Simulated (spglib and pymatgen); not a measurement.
Space group Fm-3m (No. 225); a = b = c = 8.732 Å, α = β = γ = 90.00°

| atom | site | symmetry | x | y | z |
|---|---|---|---|---|---|
| K | 8c | -43m | 0.2500 | 0.2500 | 0.2500 |
| Na | 4b | m-3m | 0.5000 | 0.5000 | 0.5000 |
| In | 4a | m-3m | 0.0000 | 0.0000 | 0.0000 |
| F | 24e | 4m.m | 0.0000 | 0.0000 | 0.2405 |

Q: Expand the sites to the full conventional cell.

A: 40 atoms, in fractional coordinates:

| atom | x | y | z |
|---|---|---|---|
| K | 0.2500 | 0.2500 | 0.2500 |
| K | 0.2500 | 0.2500 | 0.7500 |
| K | 0.2500 | 0.7500 | 0.2500 |
| K | 0.2500 | 0.7500 | 0.7500 |
| K | 0.7500 | 0.2500 | 0.2500 |
| K | 0.7500 | 0.2500 | 0.7500 |
| K | 0.7500 | 0.7500 | 0.2500 |
| K | 0.7500 | 0.7500 | 0.7500 |
| Na | 0.0000 | 0.0000 | 0.5000 |
| Na | 0.0000 | 0.5000 | 0.0000 |
| Na | 0.5000 | 0.0000 | 0.0000 |
| Na | 0.5000 | 0.5000 | 0.5000 |
| In | 0.0000 | 0.0000 | 0.0000 |
| In | 0.0000 | 0.5000 | 0.5000 |
| In | 0.5000 | 0.0000 | 0.5000 |
| In | 0.5000 | 0.5000 | 0.0000 |
| F | 0.0000 | 0.0000 | 0.2405 |
| F | 0.0000 | 0.0000 | 0.7595 |
| F | 0.0000 | 0.2405 | 0.0000 |
| F | 0.0000 | 0.2595 | 0.5000 |
| F | 0.0000 | 0.5000 | 0.2595 |
| F | 0.0000 | 0.5000 | 0.7405 |
| F | 0.0000 | 0.7405 | 0.5000 |
| F | 0.0000 | 0.7595 | 0.0000 |
| F | 0.2405 | 0.0000 | 0.0000 |
| F | 0.2405 | 0.5000 | 0.5000 |
| F | 0.2595 | 0.0000 | 0.5000 |
| F | 0.2595 | 0.5000 | 0.0000 |
| F | 0.5000 | 0.0000 | 0.2595 |
| F | 0.5000 | 0.0000 | 0.7405 |
| F | 0.5000 | 0.2405 | 0.5000 |
| F | 0.5000 | 0.2595 | 0.0000 |
| F | 0.5000 | 0.5000 | 0.2405 |
| F | 0.5000 | 0.5000 | 0.7595 |
| F | 0.5000 | 0.7405 | 0.0000 |
| F | 0.5000 | 0.7595 | 0.5000 |
| F | 0.7405 | 0.0000 | 0.5000 |
| F | 0.7405 | 0.5000 | 0.0000 |
| F | 0.7595 | 0.0000 | 0.0000 |
| F | 0.7595 | 0.5000 | 0.5000 |

Structure: Materials Project mp-6686, relaxed with DFT. Worked out with spglib and pymatgen to 0.01 Å.
